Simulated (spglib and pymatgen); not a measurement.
```cif
data_Ni4Pr2Si4
_chemical_formula_sum 'Pr2 Si4 Ni4'
_space_group_name_H-M_alt 'I4/mmm'
_space_group_IT_number 139
_space_group_name_Hall '-I 4 2'
_cell_length_a 4.05868
_cell_length_b 4.05868
_cell_length_c 9.59621
_cell_angle_alpha 90.000
_cell_angle_beta 90.000
_cell_angle_gamma 90.000
loop_
_atom_site_label
_atom_site_type_symbol
_atom_site_symmetry_multiplicity
_atom_site_Wyckoff_symbol
_atom_site_fract_x
_atom_site_fract_y
_atom_site_fract_z
_atom_site_occupancy
Pr1 Pr 2 a 0.00000 0.00000 0.00000 1
Si1 Si 4 e 0.00000 0.00000 0.36719 1
Ni1 Ni 4 d 0.00000 0.50000 0.25000 1
```

**Question.** What layers does a cut along (110) meet, and what is the surface unit cell?

**Answer.** Surface mesh 5.591 Å × 5.591 Å, angle 118.2°, area 27.54 Å². The stacking repeats (up to a lateral shift) every 2.870 Å. Layers (atoms within 0.1 Å grouped), per mesh:

```json
[
 {"layer": "1", "height (Å)": "0.00", "atoms": "Ni2", "gap to next (Å)": "1.43"},
 {"layer": "2", "height (Å)": "1.43", "atoms": "Pr Si2", "gap to next (Å)": "1.43"}
]
```

Structure: Materials Project mp-4439, relaxed with DFT. (spglib and pymatgen; tolerance 0.01 Å.)
